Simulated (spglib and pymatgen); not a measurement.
## Tm(MnSi)2: a form to analyse

A powder of Tm(MnSi)2 is tetragonal.

Simulated powder pattern, Cu Kα, λ = 1.54184 Å (kinematic, ideal powder, no thermal factors, no anomalous dispersion; the 18 strongest lines at most, above 1 %, up to 2θ = 90°):

| 2θ (°) | I/Imax (%) |
|---|---|
| 17.05 | 6.9 |
| 24.69 | 54 |
| 32.95 | 11 |
| 34.48 | 19 |
| 34.84 | 60 |
| 37.32 | 100 |
| 47.29 | 35 |
| 49.83 | 26 |
| 54.06 | 14 |
| 59.83 | 15 |
| 60.06 | 25 |
| 63.65 | 17 |
| 69.11 | 11 |
| 71.13 | 18 |
| 79.58 | 6.4 |
| 79.78 | 5.6 |
| 81.26 | 20 |
| 86.57 | 5.1 |

Question: What lattice and cell parameters give these lines?

Answer: Centring I, a = b = 3.8445 Å, c = 10.4034 Å, α = β = γ = 90.00°. Lines: 17.05° (002), 24.69° (101), 32.95° (110), 34.48° (004), 34.84° (103), 37.32° (112), 47.29° (200), 49.83° (105), 54.06° (211), 59.83° (204), 60.06° (213), 63.65° (116), 69.11° (220), 71.13° (215), 79.58° (224), 79.78° (303), 81.26° (312), 86.57° (217). The structure behind the pattern has space group I4/mmm (No. 139); the lines alone need not fix it.

The structure is the DFT-relaxed one (GGA, GGA+U or r2SCAN) of Materials Project entry mp-1207007. (spglib and pymatgen; tolerance 0.01 Å.)
